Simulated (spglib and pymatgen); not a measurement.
Space group P6₃/mcm (No. 193); a = 9.8493 Å, b = 9.8493 Å, c = 6.9803 Å, α = 90.00°, β = 90.00°, γ = 120.00°

```
atom  site  symmetry       x       y       z
----  ----  --------  ------  ------  ------
La      6g       m2m  0.2734  0.2734  0.2500
La      4d       3.2  0.3333  0.6667  0.0000
Ag      2b      -3.m  0.0000  0.0000  0.0000
Pb      6g       m2m  0.6229  0.6229  0.2500
```

### Question
List the strongest reflections for neutron radiation (λ = 1.5401 Å).

### Answer
Simulated powder pattern, neutron, λ = 1.5401 Å (kinematic, ideal powder, no thermal factors, coherent scattering alone; the 30 strongest lines at most, above 1 %, up to 2θ = 90°):

```
2θ (°)  I/Imax (%)                    hkl
------  ----------  ---------------------
25.49           11                 (0002)
30.51           53             (2 1 -3 1)
31.38          100             (1 1 -2 2)
31.43           85             (3 0 -3 0)
40.20           19             (3 1 -4 1)
45.01           40             (2 2 -4 2)
48.18           23             (2 1 -3 3)
48.24           17             (3 2 -5 1)
52.37           18                 (0004)
55.32           11             (3 1 -4 3)
55.92           34             (4 1 -5 2)
55.95           11             (3 3 -6 0)
58.72           25             (4 2 -6 1)
60.32          8.2             (5 0 -5 2)
61.89           11             (3 2 -5 3)
61.94           26             (5 1 -6 1)
62.36           52             (3 0 -3 4)
71.06           19             (4 2 -6 3)
73.89           12             (2 1 -3 5)
74.00           20             (5 1 -6 3)
74.05          6.8             (6 1 -7 1)
74.52           17             (5 2 -7 2)
79.65          6.8             (3 1 -4 5)
80.19           14             (3 3 -6 4)
81.13          7.1             (4 2 -6 4)
84.03           19  (5 3 -8 2)+(7 0 -7 2)
85.31          7.6             (3 2 -5 5)
85.71           21             (1 1 -2 6)
85.94          7.7             (7 1 -8 0)
88.64          7.5             (6 0 -6 4)
```

The structure is the DFT-relaxed one (GGA, GGA+U or r2SCAN) of Materials Project entry mp-1106117. By spglib and pymatgen, symprec 0.01 Å.
